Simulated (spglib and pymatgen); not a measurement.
Li2FeF6: one structure

A powder of Li2FeF6 is tetragonal.

Simulated powder pattern, Ag Kα, λ = 0.560885 Å (kinematic, ideal powder, no thermal factors, no anomalous dispersion; the 18 strongest lines at most, above 1 %, up to 2θ = 30°):

| 2θ (°) | I/Imax (%) |
|---|---|
| 7.52 | 36 |
| 7.88 | 100 |
| 9.80 | 58 |
| 12.36 | 26 |
| 14.97 | 51 |
| 15.53 | 23 |
| 15.80 | 7.7 |
| 15.98 | 22 |
| 18.00 | 6.3 |
| 19.24 | 46 |
| 19.68 | 19 |
| 20.54 | 6.8 |
| 21.09 | 8.5 |
| 22.68 | 9.3 |
| 23.31 | 8.4 |
| 23.80 | 29 |
| 24.52 | 8.7 |
| 24.76 | 6.7 |

### Question
Index the lines and give the lattice centring and cell parameters.

### Answer
Centring P, a = 4.641 Å, b = 4.641 Å, c = 8.558 Å, α = 90.00°, β = 90.00°, γ = 90.00°. Lines: 7.52° (002), 7.88° (101), 9.80° (110), 12.36° (112), 14.97° (113), 15.53° (210), 15.80° (202), 15.98° (211), 18.00° (114), 19.24° (213), 19.68° (220), 20.54° (204), 21.09° (222), 22.68° (006), 23.31° (312), 23.80° (303), 24.52° (215), 24.76° (116). The structure behind the pattern has space group P4₂/mnm (No. 136); the lines alone need not fix it.

The structure is the DFT-relaxed one (GGA, GGA+U or r2SCAN) of Materials Project entry mp-755193. (spglib and pymatgen; tolerance 0.01 Å.)
